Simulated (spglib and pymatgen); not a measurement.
# K2RbSmV2O8 in P-3m1

Space group P-3m1 (No. 164); a = b = 6.1020 Å, c = 7.9453 Å, α = β = 90.00°, γ = 120.00°

```
atom  site  symmetry       x       y       z
----  ----  --------  ------  ------  ------
K       2d       3m.  0.6667  0.3333  0.2973
Rb      1a      -3m.  0.0000  0.0000  0.0000
Sm      1b      -3m.  0.0000  0.0000  0.5000
V       2d       3m.  0.3333  0.6667  0.2507
O       2d       3m.  0.3333  0.6667  0.0383
O       6i       .m.  0.1763  0.3527  0.3267
```

Task: Do the factor-group analysis of the Γ-point phonons.

Result: Point group -3m, 14 atoms in the primitive cell, 42 modes. Γ = 5A1g + A2g + 6Eg + A1u + 7A2u + 8Eu. Acoustic: A2u + Eu. IR active: 6A2u + 7Eu. Raman active: 5A1g + 6Eg. Silent: A2g + A1u. (Labels as in phonopy's character tables, standard setting.)

The structure is the DFT-relaxed one (GGA, GGA+U or r2SCAN) of Materials Project entry mp-1211767. (spglib and pymatgen; tolerance 0.01 Å.)
